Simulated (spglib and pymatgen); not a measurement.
# LiCaGaF6: one structure

Space group P-31c (No. 163); a = 5.1702 Å, b = 5.1702 Å, c = 9.8781 Å, α = 90.00°, β = 90.00°, γ = 120.00°

```json
[
 {"atom": "Li", "site": "2c", "symmetry": "3.2", "x": "0.3333", "y": "0.6667", "z": "0.2500"},
 {"atom": "Ca", "site": "2b", "symmetry": "-3..", "x": "0.0000", "y": "0.0000", "z": "0.0000"},
 {"atom": "Ga", "site": "2d", "symmetry": "3.2", "x": "0.6667", "y": "0.3333", "z": "0.2500"},
 {"atom": "F", "site": "12i", "symmetry": "1", "x": "0.3661", "y": "0.0191", "z": "0.1403"}
]
```

Question: List the strongest reflections for Ag Kα radiation (λ = 0.560885 Å).

Answer: Simulated powder pattern, Ag Kα, λ = 0.560885 Å (kinematic, ideal powder, no thermal factors, no anomalous dispersion; the 30 strongest lines at most, above 1 %, up to 2θ = 30°):

```
2θ (°)  d (Å)  I/Imax (%)                     hkl
------  -----  ----------  ----------------------
6.51    4.939          21                  (0002)
7.89    4.078          98              (1 0 -1 1)
9.70    3.317         100              (1 0 -1 2)
12.14   2.653          25              (1 0 -1 3)
12.46   2.585          15              (1 1 -2 0)
14.07   2.290          53  (1 1 -2 2)+(2 -1 -1 2)
14.76   2.183          12              (2 0 -2 1)
15.81   2.039          23              (2 0 -2 2)
17.43   1.851          12              (2 0 -2 3)
17.85   1.807         7.8              (1 0 -1 5)
18.07   1.786          79  (1 1 -2 4)+(2 -1 -1 4)
19.36   1.668          14  (2 1 -3 1)+(3 -1 -2 1)
20.18   1.601          26  (2 1 -3 2)+(3 -1 -2 2)
20.91   1.545         9.7              (1 0 -1 6)
21.48   1.505          13  (2 1 -3 3)+(3 -1 -2 3)
21.66   1.493          34              (3 0 -3 0)
21.83   1.481         7.2              (2 0 -2 5)
22.64   1.429         4.3              (3 0 -3 2)
23.30   1.389          11  (2 -1 -1 6)+(1 1 -2 6)
24.05   1.346         4.0              (1 0 -1 7)
24.41   1.326         8.1              (2 0 -2 6)
25.21   1.285         8.0  (3 -1 -2 5)+(2 1 -3 5)
25.92   1.250         4.9  (4 -2 -2 2)+(2 2 -4 2)
26.26   1.235         4.6                  (0008)
26.31   1.232         7.9  (4 -1 -3 1)+(3 1 -4 1)
26.93   1.204          11  (4 -1 -3 2)+(3 1 -4 2)
27.50   1.180         9.3  (3 -1 -2 6)+(2 1 -3 6)
27.93   1.162         3.9  (4 -1 -3 3)+(3 1 -4 3)
28.35   1.145          15  (4 -2 -2 4)+(2 2 -4 4)
29.16   1.114         5.9  (2 -1 -1 8)+(1 1 -2 8)
```

The structure is the DFT-relaxed one (GGA, GGA+U or r2SCAN) of Materials Project entry mp-12829. By spglib and pymatgen, symprec 0.01 Å.
